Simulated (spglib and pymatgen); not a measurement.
Dy₂MgCu₂ structure problem

The cell below is in an arbitrary setting: basis, origin, orientation and order of atoms are not standard.

```cif
data_Cu4Dy4Mg2
_chemical_formula_sum 'Cu4 Dy4 Mg2'
_space_group_name_H-M_alt 'P 1'
_space_group_IT_number 1
_cell_length_a 10.74327
_cell_length_b 3.66583
_cell_length_c 7.59664
_cell_angle_alpha 90.000
_cell_angle_beta 135.000
_cell_angle_gamma 90.000
loop_
_space_group_symop_operation_xyz
  'x, y, z'
loop_
_atom_site_label
_atom_site_type_symbol
_atom_site_fract_x
_atom_site_fract_y
_atom_site_fract_z
_atom_site_occupancy
Cu1 Cu 0.01051 0.47259 0.72542 1
Cu2 Cu 0.25605 0.47259 0.72542 1
Cu3 Cu 0.75605 0.47259 0.97096 1
Cu4 Cu 0.51051 0.47259 0.47988 1
Dy1 Dy 0.96319 0.97259 0.38524 1
Dy2 Dy 0.80337 0.97259 0.72542 1
Dy3 Dy 0.46319 0.97259 0.72542 1
Dy4 Dy 0.30337 0.97259 0.06560 1
Mg1 Mg 0.63328 0.47259 0.22542 1
Mg2 Mg 0.13328 0.47259 0.22542 1
```

Reduce this cell to its standard setting and name the space group.

Tetragonal, point group 4/mmm, Pearson symbol tP10; the primitive cell holds 10 atoms. Sites, in one of the equivalent choices of origin:

Space group P4/mbm (No. 127); a = 7.5966 Å, b = 7.5966 Å, c = 3.6658 Å, α = 90.00°, β = 90.00°, γ = 90.00°

| atom | site | symmetry | x | y | z |
|---|---|---|---|---|---|
| Dy | 4h | m.2m | 0.1701 | 0.3299 | 0.5000 |
| Mg | 2a | 4/m.. | 0.0000 | 0.0000 | 0.0000 |
| Cu | 4g | m.2m | 0.3772 | 0.1228 | 0.0000 |

Structure: Materials Project mp-1205987, relaxed with DFT. (spglib and pymatgen; tolerance 0.01 Å.)
